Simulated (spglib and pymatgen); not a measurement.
```
Na2CdCl4
1.0
    7.00481     0.00000     0.00000
    0.00000    11.94259     0.00000
    0.00000     0.00000     3.93016
Na Cd Cl
4 2 8
Cartesian
  0.61656   8.16300   1.96508
  6.38825   3.77959   1.96508
  4.11897   9.75089   1.96508
  2.88584   2.19170   1.96508
  3.50240   5.97129   0.00000
  0.00000   0.00000   0.00000
  5.23946   6.49498   1.96508
  1.76535   5.44761   1.96508
  1.73705  11.41891   1.96508
  5.26776   0.52368   1.96508
  0.88226   2.44071   0.00000
  6.12255   9.50188   0.00000
  4.38466   3.53059   0.00000
  2.62015   8.41200   0.00000
```

Q: Give the reciprocal lattice vectors (with 2π) and the volume of the Brillouin zone.

A: rows in 1/Å:
```
0.8970  0.0000  0.0000
0.0000  0.5261  0.0000
0.0000  0.0000  1.5987
```

Zone volume 0.7545 Å⁻³.

Q: How many irreducible k-points remain of a Γ-centred 4×2×6 mesh, with time reversal?

A: 24 of 48.

Coordinates from mp-28658 of the Materials Project (computed, not measured). By spglib and pymatgen, symprec 0.01 Å.
